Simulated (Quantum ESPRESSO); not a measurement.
# CaSe (changed cell): field gradients at the nuclei

```yaml
crystal:
  lattice:
    - [0.00000, 2.98509, 2.94054]
    - [2.98509, 0.00000, 2.94054]
    - [2.98509, 2.98509, 0.00000]
  atoms:
    - { symbol: Ca, position: [0.00000, 0.00000, 0.00000] }
    - { symbol: Se, position: [0.50000, 0.50000, 0.50000] }
```
The cell was made here from a computed Materials Project entry: strained by -1 % along the cube axis and by +0.5 % across it, atoms relaxed (PBE without dispersion, pw.x of a modified build of Quantum ESPRESSO, symmetry kept). The parent is CaSe in Fm-3m; whether this form has been observed was not checked. Stability against distortions was not tested.

Principal values are ordered |Vxx| ≤ |Vyy| ≤ |Vzz|, η = (Vxx − Vyy)/Vzz, and C_Q = eQVzz/h is given by its size. Cores are frozen. Ca, Se had no test against all-electron runs.

Quadrupole moments taken as inputs (sizes, barn, from the tables of PySCF and pymatgen): ⁴³Ca 0.0408.

### Question
What do the calculations give at each independent site (field gradients by PBE PAW (JTH datasets; density from pw.x of Quantum ESPRESSO, gradients reconstructed from it by a script), 20 Ha, k-mesh 7×7×7 through Γ)?

### Answer
```tsv
site	site symmetry	Vzz (a.u.)	η_Q	∣C_Q∣ (MHz)
Ca (atom 1)	4/mmm	-0.052	0.00	0.50 (⁴³Ca)
Se (atom 2)	4/mmm	-0.094	0.00	–
```
